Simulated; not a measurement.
## Screening in BaNaBiWO6 (F-43m)

Wanted: ε∞ of BaNaBiWO6 (F-43m) from perturbation theory, a sum over states and the RPA step of G0W0, with cost.

Program: an electronic-structure code. Level of theory: linear response on PBE, plane waves, PAW. Results are calculated unless marked as measured.

## (1) The starting structure

It takes space group F-43m (No. 216, cubic). The conventional cell has a = 8.565 Å, b = 8.565 Å, c = 8.565 Å, α = 90.00°, β = 90.00°, γ = 90.00°. Na has 12 O at 3.04 Å nearest. Nearest to Ba lie 12 O at 3.04 Å. Nearest to Bi lie 6 O at 2.35 Å. W has 6 O at 1.94 Å nearest. Nearest to O lie 1 W at 1.94 Å and 1 Bi at 2.35 Å and 2 Ba at 3.04 Å and 2 Na at 3.04 Å. Farther neighbours and most contacts between anions are not listed.

As a file:

```cif
data_structure
_symmetry_space_group_name_H-M 'F-43m'
_symmetry_Int_Tables_number 216
_cell_length_a 8.5652
_cell_length_b 8.5652
_cell_length_c 8.5652
_cell_angle_alpha 90.000
_cell_angle_beta 90.000
_cell_angle_gamma 90.000
_cell_volume 628.37
loop_
_atom_site_label
_atom_site_type_symbol
_atom_site_symmetry_multiplicity
_atom_site_Wyckoff_symbol
_atom_site_fract_x
_atom_site_fract_y
_atom_site_fract_z
_atom_site_occupancy
Na1 Na 4 c 0.25000 0.25000 0.25000 1
Ba1 Ba 4 d 0.25000 0.25000 0.75000 1
Bi1 Bi 4 a 0.00000 0.00000 0.00000 1
W1 W 4 b 0.50000 0.00000 0.00000 1
O1 O 24 f 0.27382 0.00000 0.00000 1
```

The cell is the Materials Project's (PBE, PBE+U or r2SCAN) relaxed one; the ions were relaxed with PBE or PBE+U in the database cell. Spin-orbit coupling is left out unless a step names it.

## (2) Response to a homogeneous field

ε∞ sets how strongly the crystal screens. Perturbation theory gives it with local fields and without a sum over empty bands.

This step: dielectric response by perturbation theory, PBE, plane waves, PAW; PAW set soft_1.

input.yaml reads:

```yaml
crystal:
  lattice:
    - [0.0, 4.28260784, 4.28260784]
    - [4.28260784, 0.0, 4.28260784]
    - [4.28260784, 4.28260784, 0.0]
  atoms:
    - { symbol: Na, position: [0.75, 0.75, 0.75] }
    - { symbol: Ba, position: [0.25, 0.25, 0.25] }
    - { symbol: Bi, position: [0.0, 0.0, 0.0] }
    - { symbol: W, position: [0.5, 0.5, 0.5] }
    - { symbol: O, position: [0.7261785325, 0.2738214675, 0.2738214675] }
    - { symbol: O, position: [0.2738214675, 0.7261785325, 0.7261785325] }
    - { symbol: O, position: [0.7261785325, 0.7261785325, 0.2738214675] }
    - { symbol: O, position: [0.2738214675, 0.2738214675, 0.7261785325] }
    - { symbol: O, position: [0.2738214675, 0.7261785325, 0.2738214675] }
    - { symbol: O, position: [0.7261785325, 0.2738214675, 0.7261785325] }
kpoints:
  mp_grid: { grid: [4, 4, 4] }
hamiltonian:
  xc: pbe
  pseudopotentials: { kind: paw, paw: { folder: soft_1 } }
scf:
  occupations: { method: fixed }
dielectric: {}
```

Command:

```console
> dft run input.yaml --threads 2 --pin off --max-ram 92160MiB --backend cuda --events-out ev --progress --plain --runs-dir out --devices 1 --max-vram 13GiB
```

Numbers of over 12 decimals in the logs are rounded to 6 here.

Log:

```text
GPUs: using 1 of 1 available (devices: 1).
Engine: dft, x86_64-unknown-linux-gnu
Pseudopotentials: kind: paw
Pseudopotential: Na, paw, valence charge 9, recommended cutoff 420 eV (normal), soft_1/Na.paw
Pseudopotential: Ba, paw, valence charge 10, recommended cutoff 420 eV (normal), soft_1/Ba.paw
Pseudopotential: Bi, paw, valence charge 15, recommended cutoff 420 eV (normal), soft_1/Bi.paw
Pseudopotential: W, paw, valence charge 14, recommended cutoff 420 eV (normal), soft_1/W.paw
Pseudopotential: O, paw, valence charge 6, recommended cutoff 420 eV (normal), soft_1/O.paw
Functional definition: PBE
  parameter kappa = 0.804
  parameter beta = 0.066725
  exchange = pbe_x(kappa = kappa, mu = beta*pi^2/3)
  correlation = pbe_c(beta = beta)
device memory: the entry about to start is reckoned to put 2.7 GiB on a device that reports 42.8 GiB free (of which the cap on the GPU budget leaves the run 13.0 GiB)
GPU FFT provider: cuFFT
GPU libraries: cuBLAS 13.8.2, cuFFT 12.4.0, cuSOLVER 12.3.4
Crystal: 10 atoms, lattice volume = 157.092 Å³
Basis set: ecut = 420 eV, 3119 PW (Γ), exchange–correlation on 90×90×90 points (8 copies of the dense FFT grid, shifted against one another)
Bands: 52, of which v1, the nominal top of the filled ones, is band 42 counted from 1 (41 counted from 0)
Symmetry: 24 space group operations
k-points: 18 of 64 (irreducible under 4 space group operations, time reversal used)
Non-local potential: Na, projectors of the file, l = 0: 3, l = 1: 2, l = 2: 1
Non-local potential: Ba, projectors of the file, l = 0: 3, l = 1: 2, l = 2: 2, l = 3: 2
Non-local potential: Bi, projectors of the file, l = 0: 2, l = 1: 2, l = 2: 2, l = 3: 1
Non-local potential: W, projectors of the file, l = 0: 3, l = 1: 2, l = 2: 2, l = 3: 1
Non-local potential: O, projectors of the file, l = 0: 2, l = 1: 2, l = 2: 1
PAW form: soft (Blöchl's): semilocal exchange-correlation on the pseudo side does not see the compensation charge
PAW one-centre angular grid: Na, 110 points (default); XC on 64 Gauss nodes
PAW one-centre angular grid: Ba, 194 points (default); XC on 64 Gauss nodes
PAW one-centre angular grid: Bi, 590 points (default); XC on 64 Gauss nodes
PAW one-centre angular grid: W, 590 points (default); XC on 64 Gauss nodes
PAW one-centre angular grid: O, 110 points (default); XC on 64 Gauss nodes
Initial density: superposition of atomic densities (chi_scale 0.1, normalization cell, long waves kept (reshape's long-wave potential 0.01 eV rms))
Initial wavefunctions: pseudopotential atomic-orbital guess
GPU buffer pool allocated for 91125 grid points (all kernels)
GPU transforms: local potential and band sums: pruned to the plane-wave sphere, on 45×45×45
Functional: x = pbe(κ = 0.804, μ = 0.219515), c = pbe(β = 0.066725)
SCF iter   1: F=—  HF=-33635.620833 eV  |F-HF|=—  |Δ(HF+E_count)|=         —  Δρ=7.33e-2  dr2=1.52e1  ethr=3.10e-3  ⟨swp⟩=5.2  Hψ=3136  notcnv=0  defer=122
preconditioner: auto → Resta (q_TF=auto, 2.458 Å⁻¹)  ε∞=3.9  [insulator: Δε(μ)=2.786 eV  Ē_g=14.225 eV  n_scr=50 (ndim 8)  ℏωp=24.1 eV  f_vac=0.000  ε∞_Penn≈3.9]
SCF iter   2: F=—  HF=-33631.892772 eV  |F-HF|=—  |Δ(HF+E_count)|=    3.73e0  Δρ=3.33e-2  dr2=1.69e0  ethr=3.10e-3  ⟨swp⟩=3.4  Hψ=2038  notcnv=0  defer=125
SCF iter   3: F=—  HF=-33631.536616 eV  |F-HF|=—  |Δ(HF+E_count)|=   3.56e-1  Δρ=1.51e-2  dr2=4.90e-1  ethr=2.01e-3  ⟨swp⟩=2.4  Hψ=1441  notcnv=0  defer=134
SCF iter   4: F=—  HF=-33631.453140 eV  |F-HF|=—  |Δ(HF+E_count)|=   8.35e-2  Δρ=6.17e-3  dr2=7.40e-2  ethr=5.84e-4  ⟨swp⟩=2.1  Hψ=1470  notcnv=0  defer=131
SCF iter   5: F=—  HF=-33631.449712 eV  |F-HF|=—  |Δ(HF+E_count)|=   3.43e-3  Δρ=1.54e-3  dr2=4.54e-3  ethr=8.80e-5  ⟨swp⟩=2.6  Hψ=1584  notcnv=0  defer=137
SCF iter   6: F=—  HF=-33631.452070 eV  |F-HF|=—  |Δ(HF+E_count)|=   2.36e-3  Δρ=8.39e-4  dr2=2.47e-3  ethr=5.41e-6  ⟨swp⟩=3.0  Hψ=1704  notcnv=0  defer=135
SCF iter   7: F=—  HF=-33631.451694 eV  |F-HF|=—  |Δ(HF+E_count)|=   3.76e-4  Δρ=1.85e-4  dr2=7.27e-5  ethr=2.94e-6  ⟨swp⟩=2.0  Hψ=1251  notcnv=0  defer=135
SCF iter   8: F=—  HF=-33631.451555 eV  |F-HF|=—  |Δ(HF+E_count)|=   1.40e-4  Δρ=1.09e-4  dr2=2.93e-5  ethr=8.65e-8  ⟨swp⟩=2.0  Hψ=1597  notcnv=0  defer=121
SCF iter   9: F=—  HF=-33631.451551 eV  |F-HF|=—  |Δ(HF+E_count)|=   4.15e-6  Δρ=4.04e-5  dr2=6.03e-6  ethr=3.49e-8  ⟨swp⟩=2.0  Hψ=1374  notcnv=0  defer=73
SCF iter  10: F=—  HF=-33631.451782 eV  |F-HF|=—  |Δ(HF+E_count)|=   2.31e-4  Δρ=8.16e-6  dr2=2.23e-7  ethr=7.18e-9  ⟨swp⟩=2.1  Hψ=1256  notcnv=0  defer=64
SCF iter  11: F=—  HF=-33631.451782 eV  |F-HF|=—  |Δ(HF+E_count)|=   5.48e-8  Δρ=1.66e-6  dr2=8.03e-9  ethr=2.66e-10  ⟨swp⟩=2.9  Hψ=1711  notcnv=0  defer=64
SCF iter  12: F=—  HF=-33631.451782 eV  |F-HF|=—  |Δ(HF+E_count)|=   2.66e-9  Δρ=3.91e-7  dr2=3.77e-10  ethr=9.55e-12  ⟨swp⟩=2.0  Hψ=1459  notcnv=0  defer=64
SCF iter  13: F=-33631.451782 eV  HF=-33631.451782 eV  |F-HF|=7.28e-12  |Δ(HF+E_count)|=  2.76e-10  Δρ=7.24e-8  dr2=5.71e-12  ethr=1.00e-12  ⟨swp⟩=11.9  Hψ=3818  notcnv=0
SCF 1 converged in 13 iterations: F = -33631.451782 eV  dr2 = 5.71e-12
  greatest PAW one-centre occupation: 1.000 electrons in one spin orbital (limit 2), on the W atom at site 3 (counted from 0), in its partial waves of l = 0
the response reads at least the filled bands of the reference SCF and the lowest empty band at each k-point, and that SCF's band table does not vouch for those bands. The notice of the band table in this run's record says why
device memory: the entry about to start is reckoned to put 1.1 GiB on a device that reports 47.6 GiB free (of which the cap on the GPU budget leaves the run 13.0 GiB)
NSCF: frozen V_eff on 1 k-points
device memory: the entry about to start is reckoned to put 0.1 GiB (of the 0.2 GiB reckoned in all, the device holds 0.1 GiB already) on a device that reports 47.1 GiB free (of which the cap on the GPU budget leaves the run 13.0 GiB)
device memory: the entry about to start is reckoned to put 1.7 GiB (of the 1.8 GiB reckoned in all, the device holds 0.1 GiB already) on a device that reports 46.9 GiB free (of which the cap on the GPU budget leaves the run 12.9 GiB)
DFPT response loops at Γ: preconditioner auto → Resta (q_TF=auto, 2.458 Å⁻¹)  ε∞=5.5 (no band partly filled); β = 1.00, the filter's whole step (`scf.mixing.beta` (0.50) is not read by the response loops at its default; to damp them type it under 1.00, their step now; it binds the ground state too); Broyden in place of MSR1
── the response to a field inside a basis, on 6×6×6 k-points: an SCF that follows is theirs, and a resumed run solves both again ──
device memory: the entry about to start is reckoned to put 0.5 GiB on a device that reports 34.6 GiB free (of which the cap on the GPU budget leaves the run 12.9 GiB)
GPU FFT provider: cuFFT
GPU libraries: cuBLAS 13.8.2, cuFFT 12.4.0, cuSOLVER 12.3.4
Bands: 43, of which v1, the nominal top of the filled ones, is band 42 counted from 1 (41 counted from 0)
k-points: 28 of 216 (irreducible under 6 space group operations, time reversal used)
Initial density: handed on by an earlier stage of this run
Initial wavefunctions: pseudopotential atomic-orbital guess (no wavefunctions were taken with the density)
GPU buffer pool allocated for 91125 grid points (all kernels)
GPU transforms: band sums: pruned to the plane-wave sphere, on 45×45×45
Eigensolver: Dense (28 Hₖ)
SCF iter   1: F=—  HF=-33631.143764 eV  |F-HF|=—  |Δ(HF+E_count)|=         —  Δρ=5.02e-4  dr2=1.31e-4  ethr=1.00e-1
preconditioner: auto → Resta (q_TF=auto, 2.458 Å⁻¹)  ε∞=4.8  [insulator: Δε(μ)=2.144 eV  Ē_g=12.956 eV  n_scr=50 (ndim 8)  ℏωp=25.1 eV  f_vac=0.062  ε∞_Penn≈4.8]
SCF iter   2: F=—  HF=-33631.143864 eV  |F-HF|=—  |Δ(HF+E_count)|=   9.97e-5  Δρ=2.71e-4  dr2=5.08e-5  ethr=1.56e-7
SCF iter   3: F=—  HF=-33631.143914 eV  |F-HF|=—  |Δ(HF+E_count)|=   5.06e-5  Δρ=1.26e-4  dr2=1.95e-5  ethr=6.04e-8
SCF iter   4: F=—  HF=-33631.143911 eV  |F-HF|=—  |Δ(HF+E_count)|=   2.97e-6  Δρ=1.92e-5  dr2=8.03e-7  ethr=2.33e-8
SCF iter   5: F=—  HF=-33631.143912 eV  |F-HF|=—  |Δ(HF+E_count)|=   4.21e-7  Δρ=5.68e-6  dr2=1.18e-7  ethr=9.55e-10
SCF iter   6: F=-33631.143912 eV  HF=-33631.143912 eV  |F-HF|=4.22e-9  |Δ(HF+E_count)|=   3.85e-8  Δρ=2.12e-6  dr2=1.18e-8  ethr=1.41e-10
SCF 1 converged in 6 iterations: F = -33631.143912 eV  dr2 = 1.18e-8
device memory: the entry about to start is reckoned to put 0.1 GiB (of the 0.2 GiB reckoned in all, the device holds 0.1 GiB already) on a device that reports 34.1 GiB free (of which the cap on the GPU budget leaves the run 12.9 GiB)
device memory: the entry about to start is reckoned to put 2.5 GiB on a device that reports 34.0 GiB free (of which the cap on the GPU budget leaves the run 12.7 GiB)
DFPT response loops at Γ: preconditioner auto → Resta (q_TF=auto, 2.458 Å⁻¹)  ε∞=5.3 (no band partly filled); β = 1.00, the filter's whole step (`scf.mixing.beta` (0.50) is not read by the response loops at its default; to damp them type it under 1.00, their step now; it binds the ground state too); Broyden in place of MSR1
SCF converged after 13 iterations
Free energy (F): -33631.451782 eV
Harris-Foulkes:  -33631.451782 eV  (|F-HF|=7.28e-12)
Internal energy: -33631.451782 eV  (E = F + TS)
E sigma→0 (E₀):  -33631.451782 eV
Fermi energy:    8.341273 eV
--- Per-component energies (eV) ---
  E_band       = -608.079162
  E_kinetic    = 1944.804219
  E_local      = -6399.706479  (includes V_loc(G=0)·N_el)
  E_nonlocal   = 1069.065927
  E_hartree    = 2355.507828
  E_xc         = -1085.126719
  E_vxc        = -1086.750371  (∫ρ·V_xc dr)
  E_paw        = -25698.564278  (= ΣΔE_a)
  E_vpaw       = -846.512981  (= ΣTr[D̂ρ^β])
  E_aug_tail   = 0.004890  (compensation charges beyond the density's cutoff)
  E_ewald      = -5817.437170
  E_smearing   = -0.000000  (= −TS)
  E_closure    = -0.000000  (closes the sum)
  Σ components = -33631.451782   (vs F -33631.451782, Δ=0.00e0)
--- Band table (eV; the first three rows and the last of 18) ---
  k-point 0: bands = [... 38 lower, 6.6664, 7.5137, 7.5137, 7.5137, 10.8038, 10.8038, 10.8038, 12.1962, ... 6 higher]
  k-point 1: bands = [... 38 lower, 7.2832, 7.2832, 7.4062, 7.6584, 10.6273, 10.8896, 10.8896, 12.3621, ... 6 higher]
  k-point 2: bands = [... 38 lower, 7.0105, 7.0105, 7.2663, 8.3413, 10.3538, 10.8684, 10.8684, 12.3424, ... 6 higher]
  k-point 17: bands = [... 38 lower, 6.7904, 7.1180, 7.2542, 7.4230, 10.8447, 11.0259, 11.5072, 12.2670, ... 6 higher]
--- Dielectric response (ions clamped): 3 representative field directions + reference, inside a basis on a mesh of 216 k-points (Σ response iterations 18) ---
  ε∞ (high-frequency dielectric tensor):
        5.690031     0.000000     0.000000
        0.000000     5.690031     0.000000
        0.000000     0.000000     5.690031
  Born effective charges Z* (e; rows j = field, columns β = displacement):
    site 0:
         1.23552    0.00000    0.00000
        -0.00000    1.23552    0.00000
        -0.00000    0.00000    1.23552
    site 1:
         2.76974    0.00000    0.00000
        -0.00000    2.76974   -0.00000
         0.00000    0.00000    2.76974
    site 2:
         6.05410    0.00000    0.00000
        -0.00000    6.05410    0.00000
         0.00000    0.00000    6.05410
    site 3:
         9.16967    0.00000   -0.00000
         0.00000    9.16967    0.00000
         0.00000    0.00000    9.16967
    site 4:
        -6.65366   -0.00000    0.00000
        -0.00000   -1.48043   -0.21257
         0.00000   -0.21257   -1.48043
    site 5:
        -6.65366   -0.00000   -0.00000
        -0.00000   -1.48043    0.21257
        -0.00000    0.21257   -1.48043
    site 6:
        -1.48043    0.21257    0.00000
         0.21257   -1.48043   -0.00000
         0.00000   -0.00000   -6.65366
    site 7:
        -1.48043   -0.21257   -0.00000
        -0.21257   -1.48043   -0.00000
        -0.00000   -0.00000   -6.65366
    site 8:
        -1.48043    0.00000   -0.21257
         0.00000   -6.65366   -0.00000
        -0.21257   -0.00000   -1.48043
    site 9:
        -1.48043    0.00000    0.21257
         0.00000   -6.65366   -0.00000
         0.21257    0.00000   -1.48043
  Z* charge neutrality: 4.088e-3 e pre-enforcement
  solved inside a basis spanned on kpoints, on 6×6×6 k-points, its susceptibility summed on 8×8×8: ε∞ is read to err by 2.7e-2, Z* by 3.6e-2 e (field_mesh: kpoints solves on kpoints); Z* is corrected for what the basis lacks
```

Wall time 47 s (1 × NVIDIA H100 80GB HBM3 (shared by 6 runs) with 2 threads of AMD EPYC 7R13 (Zen 3), shared host); peak memory 1.9 GiB.

Numbers from this step:

- stated error of ε∞: 0.027

One over ε∞ averages 0.18, somewhat under the quarter of exact exchange in PBE0.

High-frequency dielectric tensor:

```
5.69 0.00 0.00
0.00 5.69 0.00
0.00 0.00 5.69
```

Born effective charge (e), principal values of the symmetric part by kind of site:

| atom | atoms with these values | low | middle | high | mean |
| --- | --- | --- | --- | --- | --- |
| Na1 | 1 | 1.24 | 1.24 | 1.24 | 1.24 |
| Ba2 | 1 | 2.77 | 2.77 | 2.77 | 2.77 |
| Bi3 | 1 | 6.05 | 6.05 | 6.05 | 6.05 |
| W4 | 1 | 9.17 | 9.17 | 9.17 | 9.17 |
| O5 | 6 | -6.65 | -1.69 | -1.27 | -3.20 |

In full for Bi3:

```
6.05 0.00 0.00
0.00 6.05 0.00
0.00 0.00 6.05
```

## (3) Independent-particle spectrum

The independent-particle spectrum shows where the oscillator strength lies, before excitons and local fields.

This step: independent-particle optics on PBE, plane waves, PAW; PAW set soft_1.

input.yaml, as its differences from that of step 2:

```diff
@@ -17,3 +17,3 @@
 kpoints:
-  mp_grid: { grid: [4, 4, 4] }
+  mp_grid: { grid: [6, 6, 6] }
 hamiltonian:
@@ -23,2 +23,4 @@
   occupations: { method: fixed }
-dielectric: {}
+  n_extra_bands: 107
+output:
+  optics: { e_range: [0, 25], de: 0.1, sigma: 0.2 }
```

Log:

```text
[...]
GPUs: using 1 of 1 available (devices: 1).
[...]
GPU FFT provider: cuFFT
GPU libraries: cuBLAS 13.8.2, cuFFT 12.4.0, cuSOLVER 12.3.4
Crystal: 10 atoms, lattice volume = 157.092 Å³
Basis set: ecut = 420 eV, 3119 PW (Γ)
Bands: 149, of which v1, the nominal top of the filled ones, is band 42 counted from 1 (41 counted from 0)
Symmetry: 24 space group operations
[...]
k-points: 16 of 216 (time reversal used)
[...]
GPU buffer pool allocated for 91125 grid points (all kernels)
[...]
SCF iter   1: F=—  HF=-33635.624855 eV  |F-HF|=—  |Δ(HF+E_count)|=         —  Δρ=7.32e-2  dr2=1.52e1  ethr=3.10e-3  ⟨swp⟩=4.5  Hψ=8718  notcnv=0  defer=1628
[...]
SCF iter  12: F=-33631.452592 eV  HF=-33631.452592 eV  |F-HF|=0.00e0  |Δ(HF+E_count)|=  3.64e-11  Δρ=3.49e-8  dr2=1.39e-12  ethr=1.00e-12  ⟨swp⟩=13.5  Hψ=19590  notcnv=0
SCF 1 converged in 12 iterations: F = -33631.452592 eV  dr2 = 1.39e-12
[...]
Optics k sum: 0 of 16 k-points
Optics k sum: 1 of 16 k-points
[...]
Optics k sum: 16 of 16 k-points
[...]
SCF converged after 12 iterations
Free energy (F): -33631.452592 eV
[...]
Internal energy: -33631.452592 eV  (E = F + TS)
E sigma→0 (E₀):  -33631.452592 eV
Fermi energy:    8.340978 eV
[...]
--- Band table (eV; the first three rows and the last of 16) ---
  k-point 0: bands = [... 38 lower, 6.6660, 7.5133, 7.5133, 7.5133, 10.8039, 10.8039, 10.8039, 12.1961, ... 103 higher]
  k-point 1: bands = [... 38 lower, 7.2644, 7.4018, 7.4018, 7.4621, 10.7289, 10.8597, 10.8597, 12.2242, ... 103 higher]
  k-point 2: bands = [... 38 lower, 7.1531, 7.1531, 7.3421, 8.0056, 10.5038, 10.8929, 10.8929, 12.3476, ... 103 higher]
  k-point 15: bands = [... 38 lower, 6.7839, 7.0101, 7.1711, 7.3537, 10.7242, 11.1964, 11.5072, 12.5301, ... 103 higher]
```

It took 31 s on 1 × NVIDIA H100 80GB HBM3 (shared by 6 runs) with 2 threads; peak memory 2.1 GiB; 44 s of CPU time.

Numbers from this step:

```yaml
eps_infinity_without_local_fields_xx_yy_zz: 6.012, 6.012, 6.012
electrons_in_the_f_sum_xx_yy_zz: 64.06, 64.06, 64.06
bands_in_the_explicit_sum_the_static_value_is_completed_to_all_bands: 149
```

The sum gives ε∞ = 6.01 without local fields.

The ε₂, xx=yy=zz has structure finer than the step of the table below, so its rows give means over 1 eV, whole bins alone (the curve runs from 0 to 25 eV). Peaks (eV: height): 4.3: 15.6, 7.2: 4.21, 17.6: 3.61.

Independent particles, no local fields, Gaussian width 0.2 eV. The ε₂, xx=yy=zz by photon energy; means over each step:

| photon energy (eV) | ε₂, xx=yy=zz |
| --- | --- |
| 1 | 0 |
| 2 | 0.109 |
| 3 | 1.27 |
| 4 | 9.12 |
| 5 | 8.27 |
| 6 | 3.17 |
| 7 | 3.66 |
| 8 | 3.41 |
| 9 | 2.64 |
| 10 | 2.29 |
| 11 | 1.70 |
| 12 | 1.51 |
| 13 | 1.19 |
| 14 | 1.69 |
| 15 | 1.23 |
| 16 | 1.25 |
| 17 | 1.91 |
| 18 | 2.75 |
| 19 | 1.99 |
| 20 | 1.13 |
| 21 | 0.792 |
| 22 | 0.529 |
| 23 | 0.403 |
| 24 | 0.469 |

The loss function, xx=yy=zz has structure finer than the step of the table below, so its rows give means over 1 eV, whole bins alone (the curve runs from 0 to 25 eV). Peaks (eV: height): 12.9: 0.719, 15.0: 0.681, 22.3: 2.55.

Independent particles, no local fields, Gaussian width 0.2 eV. Table of loss function, xx=yy=zz by photon energy; means over each step:

photon energy (eV), loss function, xx=yy=zz and a bar:
```
        1       0.00 
        2       0.00 
        3       0.02 
        4       0.04 #
        5       0.13 ##
        6       0.30 #####
        7       0.22 ###
        8       0.28 ####
        9       0.37 ######
       10       0.43 #######
       11       0.55 ########
       12       0.52 ########
       13       0.56 #########
       14       0.41 ######
       15       0.57 #########
       16       0.37 ######
       17       0.27 ####
       18       0.37 ######
       19       0.49 ########
       20       0.84 #############
       21       1.24 ###################
       22       1.93 ##############################
       23       1.46 #######################
       24       1.08 #################
```

Independent particles, no local fields, Gaussian width 0.2 eV. ε₁, xx=yy=zz against photon energy:

| photon energy (eV) | ε₁, xx=yy=zz |
| --- | --- |
| 0 | 5.97 |
| 1 | 6.17 |
| 2 | 7.06 |
| 3 | 8.67 |
| 4 | 14.4 |
| 5 | -0.689 |
| 6 | -0.0628 |
| 7 | 2.02 |
| 8 | 1.02 |
| 9 | 0.439 |
| 10 | 0.370 |
| 11 | 0.396 |
| 12 | 1.01 |
| 13 | 0.720 |
| 14 | 1.06 |
| 15 | 0.608 |
| 16 | 1.39 |
| 17 | 2.07 |
| 18 | -0.146 |
| 19 | -0.936 |
| 20 | -0.248 |
| 21 | -0.260 |
| 22 | -0.0497 |
| 23 | 0.364 |
| 24 | 0.442 |
| 25 | 0.481 |

[end of part 1 of 2]

[Paths, hosts, dates, memory and timing lines, banners, echoed tables and standing remarks are left out of the program output.]

[Logs are printed without paths, hosts, clocks, repeated set-up lines and the standing remarks that a program may print on its own settings, such as how far it seeks lower states.]

[Runs of the session that timed out or met a known fault of the program may be left out.]

[Cells called generated may have been cut or substituted from an entry of the Crystallography Open Database or the Materials Project.]

[Hosts, paths, dates, database ids (printed as entryN), source tags and the programs' standing remarks are cut or masked in the printed files.]
